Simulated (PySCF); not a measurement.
Gas-phase reaction: 2 SiHF2 + SiF4 → 2 SiF3 + SiH2F2

Computed with PySCF (xtb for GFN2) and rigid-rotor harmonic-oscillator thermochemistry at 1 bar. † marks an energy on the PBE0/def2-TZVP geometry and frequencies; other levels use their own. Open shells (unrestricted): SiHF2 (multiplicity 2), SiF3 (multiplicity 2); the rest are closed-shell singlets. GFN2 has no spin-polarisation term. SiHF2: computed as isolated molecules; such fragments, hydroxides, amides, oligomers or adducts are transient or little studied in the gas. The harmonic model lacks anharmonicity and excited electronic states, which grow with temperature; levels with a mode under 35 cm⁻¹ are left out.

```tsv
level	ΔE electronic, kJ	ΔH°(298 K), kJ	ΔS°(298 K), J/K	ΔG°(800 K), kJ
BLYP/def2-TZVP†	12	14	0	14
GFN2-xTB	35	36	-3	38
HF/def2-TZVP†	17	19	0	19
PBE/def2-TZVP†	12	15	0	15
PBE0/def2-SVP†	18	20	0	20
PBE0/def2-TZVP	16	19	0	19
ωB97M-V/def2-TZVP†	19	21	0	21
```
ΔH° is lowest at BLYP/def2-TZVP† and highest at GFN2-xTB. No reference value is set beside these.
